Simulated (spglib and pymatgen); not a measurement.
Space group P-62m (No. 189); a = 8.0700 Å, b = 8.0700 Å, c = 4.1197 Å, α = 90.00°, β = 90.00°, γ = 120.00°

| atom | site | symmetry | x | y | z |
|---|---|---|---|---|---|
| Tm | 3f | m2m | 0.0000 | 0.2368 | 0.0000 |
| Tm | 3g | m2m | 0.3959 | 0.3959 | 0.5000 |
| Fe | 1b | -62m | 0.0000 | 0.0000 | 0.5000 |
| Sb | 2c | -6.. | 0.3333 | 0.6667 | 0.0000 |

All Sb atoms are moved by 0.15 Å along [001], the rest is kept.

What space group results, and how do the sites split?

Trigonal, point group 3m (order 6, from 12), Pearson symbol hP9. (No energy is implied.) Sites in one of the equivalent settings:

Space group P31m (No. 157); a = b = 8.0700 Å, c = 4.1197 Å, α = β = 90.00°, γ = 120.00°

| atom | site | symmetry | x | y | z |
|---|---|---|---|---|---|
| Tm | 3c | ..m | 0.0000 | 0.2368 | 0.0000 |
| Tm | 3c | ..m | 0.3959 | 0.3959 | 0.5000 |
| Fe | 1a | 3.m | 0.0000 | 0.0000 | 0.5000 |
| Sb | 2b | 3.. | 0.3333 | 0.6667 | 0.0364 |

Coordinates from mp-11204 of the Materials Project (computed, not measured). Worked out with spglib and pymatgen to 0.01 Å.
